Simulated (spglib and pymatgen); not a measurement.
# Na3Bi structure problem

Space group Fm-3m (No. 225); a = 7.591 Å, b = 7.591 Å, c = 7.591 Å, α = 90.00°, β = 90.00°, γ = 90.00°

```
atom  site  symmetry       x       y       z
----  ----  --------  ------  ------  ------
Na      8c      -43m  0.2500  0.2500  0.2500
Na      4b      m-3m  0.5000  0.5000  0.5000
Bi      4a      m-3m  0.0000  0.0000  0.0000
```

Problem. List the strongest reflections for Ag Kα radiation (λ = 0.560885 Å).

Solution. Simulated powder pattern, Ag Kα, λ = 0.560885 Å (kinematic, ideal powder, no thermal factors, no anomalous dispersion; the 30 strongest lines at most, above 1 %, up to 2θ = 30°):

```tsv
2θ (°)	I/Imax (%)	hkl
7.34	88	(111)
8.48	48	(200)
12.00	100	(220)
14.08	57	(311)
14.71	17	(222)
17.00	20	(400)
18.54	28	(331)
19.02	26	(420)
20.86	45	(422)
22.14	23	(511)+(333)
24.13	14	(440)
25.25	24	(531)
25.62	14	(442)+(600)
27.03	20	(620)
28.04	8.7	(533)
28.37	8.4	(622)
29.66	4.8	(444)
```

The structure is the DFT-relaxed one (GGA, GGA+U or r2SCAN) of Materials Project entry mp-977189. Worked out with spglib and pymatgen to 0.01 Å.
